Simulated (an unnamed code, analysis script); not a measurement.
**Linear W chain, spacing 3.025 Å: anisotropy, cost against accuracy**

Which way do the moments of a linear W chain, spacing 3.025 Å point, and how firm is the answer?

Method: LDA, PAW set soft_1 (files made for PBE), in the unnamed code.

Report form: the programs' logs are mostly left out.

## (1) Set-up

The cell holds 1 atom: 1 W. Its edges and angles: a = 12.000 Å, b = 12.000 Å, c = 3.025 Å, α = 90.0°, β = 90.0°, γ = 90.0°. An idealised lattice of chosen spacing, in vacuum. Vacuum lies along a and b. The structure's axis is c.

## (2) The collinear state

First a free collinear run, to see which state the typed moments lead to.

Contents of input.yaml:

```yaml
crystal:
  lattice:
    - [12.0, 0.0, 0.0]
    - [0.0, 12.0, 0.0]
    - [0.0, 0.0, 3.025]
  atoms:
    - { symbol: W, position: [0.5, 0.5, 0.0], spin: 1.0 }
magnetization:
  spin_polarized: true
kpoints:
  mp_grid: { grid: [1, 1, 9] }
hamiltonian:
  xc: lda
  pseudopotentials: { kind: paw, paw: { folder: soft_1 }, xc_functional: pbe }
scf:
  occupations: { method: fermi_dirac, width: 0.1 }
  max_iter: 120
  convergence: { dr2_threshold: 1.0e-08 }
  lower_state_search: "off"
output:
  write_density: true
  write_potential: true
  elf: true
  volumetric_format: npy
```

Started as:

```sh
> dft run input.yaml --threads 4 --pin off --max-ram 8192MiB --backend cpu --events-out ev --progress --plain --runs-dir out
```

Elapsed: 1.9 s, on 4 threads of Arm Neoverse V2, shared host; peak memory 0.53 GiB.

Spin moment in the atom's sphere by atom:

| atom | spin moment in the atom's sphere (μB) |
| --- | --- |
| W1 | 2.93 |

The run ends ferromagnetic, with a net moment of 4.21 μB a cell. With one W atom carrying the moment, parallel order of its images is forced by the cell, not found.

Spin density in the ca plane at fractional y = 0.500, with atoms of W within 0.2 Å of it.

Ten even steps from '0' (0.00 e/Å³) to '9' (0.62 e/Å³), each cell a mean:
```
0000000000000000
0000000000000000
0000000000000000
0000000000000000
0000000000000000
0000000000000000
0000000000000000
0000000000000000
1100000000000001
4432110000011234
9975321101123579
7777632111236777
8876421111124678
8754211000112457
2211100000001112
0000000000000000
0000000000000000
0000000000000000
0000000000000000
0000000000000000
0000000000000000
0000000000000000
0000000000000000
0000000000000000
```
Columns run along c (3.0 Å), rows up along a (12.0 Å). Atoms in or near the plane, at fractional coordinates: W at (0.00, 0.50).

Valence density in the ca plane at fractional y = 0.500, with atoms of W within 0.2 Å of it. It is the smooth field of the valence electrons, not physical close to the nuclei.

Ten steps, logarithmic in the rise over the least value, from '_' (0.0 e/Å³) to '@' (5.6 e/Å³), each cell a mean:
```
________________________________
________________________________
________________________________
________________________________
________________________________
________________________________
________________________________
________________________________
................................
======--::::::::::::::::::--====
%%%%%%##++==----------==++##%%%%
@@@@@@@@##++====--====++##@@@@@@
@@@@@@%%##++==------==++##%%@@@@
####**++==----::::::----==++**##
----::::::..............::::::--
........__________________......
________________________________
________________________________
________________________________
________________________________
________________________________
________________________________
________________________________
________________________________
```
Columns run along c (3.0 Å), rows up along a (12.0 Å). Atoms in or near the plane, at fractional coordinates: W at (0.00, 0.50).

ELF in the ca plane at fractional y = 0.500, with atoms of W within 0.2 Å of it. It is the smooth field of the valence electrons, not physical close to the nuclei.

Ten even steps from '_' (0.00) to '@' (0.70), each cell a mean:
```
________________________________
________________________________
________________________________
________________________________
________________________________
________________________________
..........______________........
======----::::......::::----====
****++++==================++++**
****++======++******++======++**
@@@@%%**==--==**##**==--==**%%@@
::==%%@@%%++==++**++==++%%@@%%==
**##@@@@##====******====##@@@@##
%%%%##++==--++**##**++--==++##%%
****++++====++++++++++====++++**
++++++====--------------====++++
----::::::..............::::::--
......______________________....
________________________________
________________________________
________________________________
________________________________
________________________________
________________________________
```
Columns run along c (3.0 Å), rows up along a (12.0 Å). Atoms in or near the plane, at fractional coordinates: W at (0.00, 0.50).

## (3) The same state on a denser mesh

Levels at the Fermi energy are partly filled, so moments and energy differences can hang on the k-mesh, and the state is solved again on a denser one.

input.yaml, the sections that differ from step 2:

```yaml
crystal:
  lattice:
    - [12.0, 0.0, 0.0]
    - [0.0, 12.0, 0.0]
    - [0.0, 0.0, 3.025]
  atoms:
    - { symbol: W, position: [0.5, 0.5, 0.0], spin: 2.93 }
kpoints:
  mp_grid: { grid: [1, 1, 35] }
basis:
  ecutwfc: 420.0
checkpoint:
  read: start
  write: ck
  compress: false
  write_wavefunctions: false
  write_every: 100000
# magnetization, hamiltonian, scf: as in step 2
# output: removed
```

It took 2.9 s on 4 threads; peak memory 0.65 GiB; 11 s of CPU time.

Spin moment in the atom's sphere by atom:

| atom | spin moment in the atom's sphere (μB) |
| --- | --- |
| W1 | 2.96 |

The run ends ferromagnetic, with a net moment of 4.20 μB a cell, against 4.21 μB on the first mesh.

The folder named start holds the saved collinear state.

## (4) Moments along the chain, mesh 1×1×24

Spin–orbit coupling ties the moments to the lattice. One self-consistent run is made for each direction, alike in all else, and the energies are subtracted.

input.yaml, the sections that differ from step 3:

```yaml
crystal:
  lattice:
    - [12.0, 0.0, 0.0]
    - [0.0, 12.0, 0.0]
    - [0.0, 0.0, 3.025]
  atoms:
    - { symbol: W, position: [0.5, 0.5, 0.0], spin: 2.96, spin_axis: [0.0, 0.0, 1.0] }
kpoints:
  mp_grid: { grid: [1, 1, 24] }
hamiltonian:
  xc: lda
  pseudopotentials: { kind: paw_fr, paw: { folder: soft_1 }, xc_functional: pbe }
magnetization:
  noncollinear: true
  spin_orbit: true
output:
  hubbard: { sites: [{ species: W, l: d }] }
# scf, basis: as in step 3
# checkpoint: removed
```

Started as:

```sh
> dft run input.yaml --threads 2 --pin off --max-ram 4096MiB --backend cpu --events-out ev --progress --plain --runs-dir out
```

The job ended after 38 s (2 threads; peak memory 0.95 GiB).

It ends ferromagnetic, with 2.69 μB on the largest site. The orbital moment of W no. 1 has a size of 0.095 μB.

Orbital moment of the d or f shell by atom:

| atom | x (μB) | y (μB) | z (μB) | size |
| --- | --- | --- | --- | --- |
| W1 | 0.0000 | 0.0000 | -0.0953 | 0.0953 |

## (5) Moments across, x, mesh 1×1×24

input.yaml, as its differences from that of step 4:

```diff
@@ -6,3 +6,3 @@
   atoms:
-    - { symbol: W, position: [0.5, 0.5, 0.0], spin: 2.96, spin_axis: [0.0, 0.0, 1.0] }
+    - { symbol: W, position: [0.5, 0.5, 0.0], spin: 2.96, spin_axis: [1.0, 0.0, 0.0] }
 kpoints:
```

Run time: 36 s. Hardware: 2 threads; peak memory 0.95 GiB; 71 s of CPU time.

It ends ferromagnetic, with 2.70 μB on the largest site, -25.7 meV from the first direction. The orbital moment of W no. 1 has a size of 0.11 μB.

For the largest orbital moment of the d or f shell, step 4 gave 0.0953 μB; this run, with direction across, x, gives 0.108 μB (+13 %).

## (6) Moments across, y, mesh 1×1×24

input.yaml, as its differences from that of step 5:

```diff
@@ -6,3 +6,3 @@
   atoms:
-    - { symbol: W, position: [0.5, 0.5, 0.0], spin: 2.96, spin_axis: [1.0, 0.0, 0.0] }
+    - { symbol: W, position: [0.5, 0.5, 0.0], spin: 2.96, spin_axis: [0.0, 1.0, 0.0] }
 kpoints:
```

Wall time 35 s (2 threads); peak memory 0.95 GiB.

It ends ferromagnetic, with 2.70 μB on the largest site, -25.7 meV from the first direction. The orbital moment of W no. 1 has a size of 0.11 μB.

For the largest orbital moment of the d or f shell, step 4 gave 0.0953 μB; this run, with direction across, y, gives 0.108 μB (+13 %).

## (7) Moments along the chain, mesh 1×1×35

The anisotropy is a small difference of large sums over k, so the mesh is changed to 1×1×35.

input.yaml, as its differences from that of step 6:

```diff
@@ -6,5 +6,5 @@
   atoms:
-    - { symbol: W, position: [0.5, 0.5, 0.0], spin: 2.96, spin_axis: [0.0, 1.0, 0.0] }
+    - { symbol: W, position: [0.5, 0.5, 0.0], spin: 2.96, spin_axis: [0.0, 0.0, 1.0] }
 kpoints:
-  mp_grid: { grid: [1, 1, 24] }
+  mp_grid: { grid: [1, 1, 35] }
 hamiltonian:
```

It took 46 s on 2 threads; peak memory 1 GiB; 91 s of CPU time.

It ends ferromagnetic, with 2.68 μB on the largest site. The orbital moment of W no. 1 has a size of 0.10 μB.

Between step 4 and this run (k-mesh 1×1×35) the value for the largest orbital moment of the d or f shell moves from 0.0953 μB to 0.100 μB (+5 %).

## (8) Force theorem on 1×1×35

The force theorem adds spin–orbit coupling to the states of one collinear run, with charge and longitudinal magnetisation frozen, and gives all directions at once.

input.yaml, the sections that differ from step 7:

```yaml
crystal:
  lattice:
    - [12.0, 0.0, 0.0]
    - [0.0, 12.0, 0.0]
    - [0.0, 0.0, 3.025]
  atoms:
    - { symbol: W, position: [0.5, 0.5, 0.0], spin: 2.96 }
magnetization:
  spin_polarized: true
hamiltonian:
  xc: lda
  pseudopotentials: { kind: paw, paw: { folder: soft_1 }, xc_functional: pbe }
output:
  eigenstates:
    nscf_kmesh: { grid: [1, 1, 35] }
    top_band: c200
    magnetocrystalline_anisotropy: { directions: [[0, 0, 1], [1, 0, 0], [0, 1, 0]] }
checkpoint:
  read: start
# kpoints, scf, basis: as in step 7
```

Wall time 89 s (2 threads); peak memory 1.8 GiB; 2.9 min of CPU time.

magnetocrystalline_anisotropy.tsv:

```text
# direction_x	direction_y	direction_z	energy_mev	energy_tetrahedra_mev	beyond_first_order_mev	atom_0_mev	spread_mev	spread_tetrahedra_mev	orbital_0_along_direction_mub
# format = dft-magnetocrystalline-anisotropy/3
# nscf_kmesh_grid = 1 1 35
# nscf_kmesh_shift = 0 0 0
# n_bands = 207
# occupation_method = fermi_dirac
# smearing_width_ev = 0.1
# xc_rung = lda
# a1_ang = 12 0 0
# a2_ang = 0 12 0
# a3_ang = 0 0 3.025
# atom = 0 W 0.5 0.5 0
# kernel_functional = own
# kernel_scale = 1.15233
# goldstone_residual = 0.032048
# bands_end_over_fermi_ev = 35.5697
# easy_direction_run = 2
# easy_direction_tetrahedra = 2
0	0	1	0	0	10.7083	0	0	0	-0.118845
1	0	0	-33.0295	-37.5281	0.349863	-27.3552	1.36812	3.46521	-0.163843
0	1	0	-33.0295	-37.5281	0.349863	-27.3552	1.36812	3.46521	-0.163843
```

## (9) Moments along the chain, mesh 1×1×35, locked

The same with the directions locked, which keeps moments from canting off the axis.

input.yaml, the sections that differ from step 8:

```yaml
crystal:
  lattice:
    - [12.0, 0.0, 0.0]
    - [0.0, 12.0, 0.0]
    - [0.0, 0.0, 3.025]
  atoms:
    - { symbol: W, position: [0.5, 0.5, 0.0], spin: 2.96, spin_axis: [0.0, 0.0, 1.0] }
hamiltonian:
  xc: lda
  pseudopotentials: { kind: paw_fr, paw: { folder: soft_1 }, xc_functional: pbe }
magnetization:
  noncollinear: true
  spin_orbit: true
  spin_locking: { lock_directions: true }
output:
  hubbard: { sites: [{ species: W, l: d }] }
# kpoints, scf, basis: as in step 8
# checkpoint: removed
```

The job ended after 45 s (2 threads; peak memory 1 GiB; 88 s of CPU time).

It ends ferromagnetic, with 2.68 μB on the largest site. The orbital moment of W no. 1 has a size of 0.10 μB.

## (10) Moments along the chain, mesh 1×1×47

The anisotropy is a small difference of large sums over k, so the mesh is changed to 1×1×47.

input.yaml, as its differences from that of step 9:

```diff
@@ -8,3 +8,3 @@
 kpoints:
-  mp_grid: { grid: [1, 1, 35] }
+  mp_grid: { grid: [1, 1, 47] }
 hamiltonian:
@@ -22,3 +22,2 @@
   spin_orbit: true
-  spin_locking: { lock_directions: true }
 output:
```

Wall time 63 s (2 threads); peak memory 1.1 GiB; 2.1 min of CPU time.

It ends ferromagnetic, with 2.68 μB on the largest site. The orbital moment of W no. 1 has a size of 0.10 μB.

For the largest orbital moment of the d or f shell, step 4 gave 0.0953 μB; this run, with k-mesh 1×1×47, gives 0.100 μB (+5 %).

## (11) Moments along the chain, mesh 1×1×62

The anisotropy is a small difference of large sums over k, so the mesh is changed to 1×1×62.

input.yaml, as its differences from that of step 10:

```diff
@@ -8,3 +8,3 @@
 kpoints:
-  mp_grid: { grid: [1, 1, 47] }
+  mp_grid: { grid: [1, 1, 62] }
 hamiltonian:
```

Elapsed: 82 s, on 2 threads; peak memory 1.2 GiB.

It ends ferromagnetic, with 2.68 μB on the largest site. The orbital moment of W no. 1 has a size of 0.100 μB.

The spin–orbit runs not shown (8) differ from those above in the direction alone.

## (12) Levels side by side

Directions (Cartesian, up to a sign that does not matter): along the chain = (0, 0, 1); across, x = (1, 0, 0); across, y = (0, 1, 0).

Energies by direction:

| method | basis | mesh | smearing (eV) | E along the chain (meV/cell) | E across, x (meV/cell) | E across, y (meV/cell) | cost of the runs that converged (core minutes) |
| --- | --- | --- | --- | --- | --- | --- | --- |
| self-consistent | PAW set soft_1 | 1x1x24 | 0.1 | 0 | -25.73 | -25.73 | 3.569 |
| self-consistent | PAW set soft_1 | 1x1x35 | 0.1 | 0 | -25.58 | -25.58 | 4.59 |
| force theorem | PAW set soft_1 | 1x1x35 | 0.1 | 0 | -33.03 | -33.03 | 2.9 |
| self-consistent, locked | PAW set soft_1 | 1x1x35 | 0.1 | 0 | -25.58 | -25.58 | 4.409 |
| self-consistent | PAW set soft_1 | 1x1x47 | 0.1 | 0 | -25.6 | -25.6 | 6.253 |
| self-consistent | PAW set soft_1 | 1x1x62 | 0.1 | 0 | -25.6 | -25.6 | 8.19 |

Atoms are numbered from 1 in the order of the input (the log counts from 0); those that repeat these sizes, with either sign, are left out. Spin and orbital moments of the d and f shells:

| method | basis | mesh | direction | atom | shell spin along it (μB) | orbital moment along it (μB) |
| --- | --- | --- | --- | --- | --- | --- |
| self-consistent | PAW set soft_1 | 1x1x24 | along the chain | W no. 1 | 3.438 | -0.0953 |
| self-consistent | PAW set soft_1 | 1x1x24 | across, x | W no. 1 | 3.456 | -0.108 |
| self-consistent | PAW set soft_1 | 1x1x24 | across, y | W no. 1 | 3.456 | -0.108 |
| self-consistent | PAW set soft_1 | 1x1x35 | along the chain | W no. 1 | 3.426 | -0.1003 |
| self-consistent | PAW set soft_1 | 1x1x35 | across, x | W no. 1 | 3.442 | -0.1111 |
| self-consistent | PAW set soft_1 | 1x1x35 | across, y | W no. 1 | 3.442 | -0.1111 |
| self-consistent, locked | PAW set soft_1 | 1x1x35 | along the chain | W no. 1 | 3.426 | -0.1003 |
| self-consistent, locked | PAW set soft_1 | 1x1x35 | across, x | W no. 1 | 3.442 | -0.1111 |
| self-consistent, locked | PAW set soft_1 | 1x1x35 | across, y | W no. 1 | 3.442 | -0.1111 |
| self-consistent | PAW set soft_1 | 1x1x47 | along the chain | W no. 1 | 3.427 | -0.1001 |
| self-consistent | PAW set soft_1 | 1x1x47 | across, x | W no. 1 | 3.443 | -0.1109 |
| self-consistent | PAW set soft_1 | 1x1x47 | across, y | W no. 1 | 3.443 | -0.1109 |
| self-consistent | PAW set soft_1 | 1x1x62 | along the chain | W no. 1 | 3.427 | -0.0999 |
| self-consistent | PAW set soft_1 | 1x1x62 | across, x | W no. 1 | 3.443 | -0.1108 |
| self-consistent | PAW set soft_1 | 1x1x62 | across, y | W no. 1 | 3.443 | -0.1108 |

## (13) Results

```
easy direction among those tried, spin–orbit part           : across, x and across, y (alike)
hardest less easiest direction, mesh 1x1x62                 : 25.6 meV a cell of 1 atom
orbital moment of W no. 1 along its axis, moments across, x : -0.111 μB
```

The easy direction among those tried is across, x and across, y, by 25.6 meV a cell against the hardest one tried, on the mesh 1x1x62. All levels agree on the spin–orbit part's easy direction. E(across, x) − E(along the chain) runs from -33.0 to -25.6 meV over the levels, while their cost spans 2.9 to 8.2 core minutes. On the mesh 1x1x35 the force theorem gives 33.0 meV for E(along the chain) − E(across, x) where self-consistent runs give 25.6, at 0.63 times their cost. The size of the anisotropy is not settled between the levels. These are free energies at a smearing of 0.1 eV; extrapolated to zero smearing, E(along the chain) − E(across, x) on the finest mesh is 30.9 meV in place of 25.6. On W no. 1 the orbital moment's part along the typed axis, for moments across, x, is opposed to the spin, 3.2 % of it. Magnetic dipole terms are not in these energies. Point dipoles of the size of the site spins add 0.051 meV for «across, x» and 0.051 meV for «across, y» against «along the chain», which leaves the lowest direction as it is. All of this holds for the ferromagnetic order, the only one run; whether the real compound orders so is not tested. Energies are free energies at a smearing of 0.1 eV, and with partly filled levels differences shift, at times strongly, as the smearing goes to zero. The cell was taken as built, with atoms unrelaxed. In doubt: the program's search for lower states was switched off, so a lower magnetic state than those reached may exist.

[Logs and program files are shortened in this print: banners, set-up blocks, solver, clock and traceback lines can be left out without a mark of their own.]

[Logs are printed without paths, hosts, clocks, repeated set-up lines and the standing remarks that a program may print on its own settings, such as how far it seeks lower states.]

[Hosts, paths, dates, database ids (printed as entryN), source tags and the programs' standing remarks are cut or masked in the printed files.]
